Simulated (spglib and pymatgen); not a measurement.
# GaHCl₂ structure problem

Consider the following.

```
GaHCl2
1.0
    3.17558    -6.00595     0.00000
    3.17558     6.00595     0.00000
   -0.33677     0.00000    10.02607
Ga H Cl
4 4 8
Cartesian
  1.21179   1.58665   0.77191
  4.80261  -1.58665   9.25416
  4.97099   1.58665   4.24113
  1.04340  -1.58665   5.78494
  2.27621   0.67615   1.35703
  3.73818  -0.67615   8.66904
  3.90656   0.67615   3.65600
  2.10783  -0.67615   6.37006
  5.41555   1.33548   0.84951
  0.59884  -1.33548   9.17656
  0.76722   1.33548   4.16352
  5.24717  -1.33548   5.86254
  1.33541   2.19205   8.59916
  4.67899  -2.19205   1.42691
  4.51060   2.19205   6.43994
  1.50379  -2.19205   3.58612
```

Task: What is the symmetry of this crystal? Give space group, standard cell and sites.

Result: Monoclinic, point group 2/m, Pearson symbol mS32; the primitive cell holds 16 atoms. Sites, in one of the equivalent choices of origin:

Space group C2/c (No. 15); a = 6.3512 Å, b = 12.0119 Å, c = 10.0317 Å, α = γ = 90.00°, β = 91.92°

```json
[
 {"atom": "Ga", "site": "8f", "symmetry": "1", "x": "0.1949", "y": "0.1321", "z": "0.5770"},
 {"atom": "H", "site": "8f", "symmetry": "1", "x": "0.1344", "y": "0.4437", "z": "0.3646"},
 {"atom": "Cl", "site": "8f", "symmetry": "1", "x": "0.3572", "y": "0.3888", "z": "0.0847"},
 {"atom": "Cl", "site": "8f", "symmetry": "1", "x": "0.2557", "y": "0.1825", "z": "0.3577"}
]
```

Structure: Materials Project mp-1190111, relaxed with DFT. Worked out with spglib and pymatgen to 0.01 Å.
